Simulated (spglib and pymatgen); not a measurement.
**TmAlGa structure problem**

```
CELL_PARAMETERS angstrom
      5.23334    -2.11244     0.00000
      5.23334     2.11244     0.00000
     -4.40662     0.00000     5.34635
ATOMIC_POSITIONS crystal
  Tm 0.44058 0.44058 0.18659
  Tm 0.55942 0.55942 0.81341
  Al 0.83707 0.83707 0.39904
  Al 0.16293 0.16293 0.60096
  Ga 0.16130 0.16130 0.20377
  Ga 0.83870 0.83870 0.79623
```

Compute the reciprocal basis b1, b2, b3 (a_i·b_j = 2π δ_ij).

rows in 1/Å:
```
 0.6003  -1.4872   0.4948
 0.6003   1.4872   0.4948
 0.0000   0.0000   1.1752
```

Zone volume 2.098 Å⁻³.

Reduce the Γ-centred 6×6×4 Monkhorst–Pack mesh by symmetry and time reversal: how many points are left?

47 of 144.

Structure: Materials Project mp-1216557, relaxed with DFT. (spglib and pymatgen; tolerance 0.01 Å.)
